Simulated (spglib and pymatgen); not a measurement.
An unreduced description of a crystal follows.

```cif
data_Cl8Sr2Zn2
_chemical_formula_sum 'Cl8 Sr2 Zn2'
_space_group_name_H-M_alt 'P 1'
_space_group_IT_number 1
_cell_length_a 8.55363
_cell_length_b 15.82277
_cell_length_c 22.11985
_cell_angle_alpha 162.199
_cell_angle_beta 145.563
_cell_angle_gamma 22.344
loop_
_space_group_symop_operation_xyz
  'x, y, z'
loop_
_atom_site_label
_atom_site_type_symbol
_atom_site_fract_x
_atom_site_fract_y
_atom_site_fract_z
_atom_site_occupancy
Cl1 Cl 0.11382 0.87464 0.26282 1
Cl2 Cl 0.80330 0.85728 0.53950 1
Cl3 Cl 0.48416 0.98738 0.68652 1
Cl4 Cl 0.57180 0.39974 0.59888 1
Cl5 Cl 0.39094 0.76964 0.95186 1
Cl6 Cl 0.52618 0.96228 0.85046 1
Cl7 Cl 0.34532 0.33218 0.20344 1
Cl8 Cl 0.43296 0.74454 0.11580 1
Sr1 Sr 0.33356 0.24096 0.52616 1
Sr2 Sr 0.58356 0.49096 0.27616 1
Zn1 Zn 0.08356 0.99096 0.77616 1
Zn2 Zn 0.83356 0.74096 0.02616 1
```

Determine the space group and list the independent atoms.

Tetragonal, point group 4/m, Pearson symbol tI24; the primitive cell holds 12 atoms. Sites, in one of the equivalent choices of origin:

Space group I4₁/a, origin choice 1 (No. 88); a = 6.5037 Å, b = 6.5037 Å, c = 14.4243 Å, α = 90.00°, β = 90.00°, γ = 90.00°

```json
[
 {"atom": "Sr", "site": "4a", "symmetry": "-4..", "x": "0.0000", "y": "0.0000", "z": "0.0000"},
 {"atom": "Zn", "site": "4b", "symmetry": "-4..", "x": "0.0000", "y": "0.0000", "z": "0.5000"},
 {"atom": "Cl", "site": "16f", "symmetry": "1", "x": "0.2415", "y": "0.3445", "z": "0.0812"}
]
```

Structure: Materials Project mp-23034, relaxed with DFT. By spglib and pymatgen, symprec 0.01 Å.
